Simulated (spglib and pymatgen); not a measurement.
**DyAgS$_{2}$ in P2₁**

Space group P2₁ (No. 4); a = 7.6447 Å, b = 7.6364 Å, c = 12.7143 Å, α = γ = 90.00°, β = 90.09°

| atom | site | symmetry | x | y | z |
|---|---|---|---|---|---|
| Dy | 2a | 1 | 0.2535 | 0.0042 | 0.0034 |
| Dy | 2a | 1 | 0.0018 | 0.2565 | 0.2462 |
| Dy | 2a | 1 | 0.4980 | 0.2486 | 0.7471 |
| Dy | 2a | 1 | 0.7527 | 0.0026 | 0.4968 |
| Ag | 2a | 1 | 0.4987 | 0.2518 | 0.2100 |
| Ag | 2a | 1 | 0.0024 | 0.2526 | 0.6968 |
| Ag | 2a | 1 | 0.2458 | 0.5030 | 0.0312 |
| Ag | 2a | 1 | 0.2548 | 0.0020 | 0.5281 |
| S | 2a | 1 | 0.0241 | 0.7768 | 0.5360 |
| S | 2a | 1 | 0.4799 | 0.2322 | 0.5287 |
| S | 2a | 1 | 0.2719 | 0.0228 | 0.2215 |
| S | 2a | 1 | 0.7282 | 0.4794 | 0.2131 |
| S | 2a | 1 | 0.2278 | 0.4821 | 0.7208 |
| S | 2a | 1 | 0.2280 | 0.5258 | 0.2869 |
| S | 2a | 1 | 0.0192 | 0.2729 | 0.0290 |
| S | 2a | 1 | 0.4763 | 0.7297 | 0.0362 |

Question: Generate every atomic position in the conventional cell.

Answer: 32 atoms, in fractional coordinates:

```tsv
atom	x	y	z
Dy	0.2535	0.0042	0.0034
Dy	0.7465	0.5042	0.9966
Dy	0.0018	0.2565	0.2462
Dy	0.9982	0.7565	0.7538
Dy	0.4980	0.2486	0.7471
Dy	0.5020	0.7486	0.2529
Dy	0.2473	0.5026	0.5032
Dy	0.7527	0.0026	0.4968
Ag	0.4987	0.2518	0.2100
Ag	0.5013	0.7518	0.7900
Ag	0.0024	0.2526	0.6968
Ag	0.9976	0.7526	0.3032
Ag	0.2458	0.5030	0.0312
Ag	0.7542	0.0030	0.9688
Ag	0.2548	0.0020	0.5281
Ag	0.7452	0.5020	0.4719
S	0.0241	0.7768	0.5360
S	0.9759	0.2768	0.4640
S	0.4799	0.2322	0.5287
S	0.5201	0.7322	0.4713
S	0.2719	0.0228	0.2215
S	0.7281	0.5228	0.7785
S	0.2718	0.9794	0.7869
S	0.7282	0.4794	0.2131
S	0.2278	0.4821	0.7208
S	0.7722	0.9821	0.2792
S	0.2280	0.5258	0.2869
S	0.7720	0.0258	0.7131
S	0.0192	0.2729	0.0290
S	0.9808	0.7729	0.9710
S	0.4763	0.7297	0.0362
S	0.5237	0.2297	0.9638
```

Coordinates from mp-1200233 of the Materials Project (computed, not measured). Worked out with spglib and pymatgen to 0.01 Å.
